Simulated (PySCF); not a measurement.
Gas-phase reaction: 3 H₂ + 3 SiHF = SiHF₃ + 2 SiH₄

Computed with PySCF and rigid-rotor harmonic-oscillator thermochemistry at 1 bar. † marks an energy on the PBE0/def2-TZVP geometry and frequencies. MP2 freezes the core. All species are closed-shell singlets. B3LYP is the form with VWN-RPA correlation. SiHF: computed as isolated molecules; such fragments, hydroxides, amides, oligomers or adducts are transient or little studied in the gas. MP2 isn't extrapolated to the basis-set limit.

B3LYP/def2-TZVP† gives ΔH°(298 K) = -648 kJ.

Problem. What do LDA/def2-TZVP†, MP2/def2-TZVPP†, ωB97M-V/def2-TZVP† give?

Solution. LDA/def2-TZVP†: -743 kJ; MP2/def2-TZVPP†: -712 kJ; ωB97M-V/def2-TZVP†: -658 kJ. For scale, ΔH°(298 K) is -648 kJ at this level, -658 kJ at ωB97M-V/def2-TZVP†, and runs from -743 to -590 kJ over the 20 levels computed.
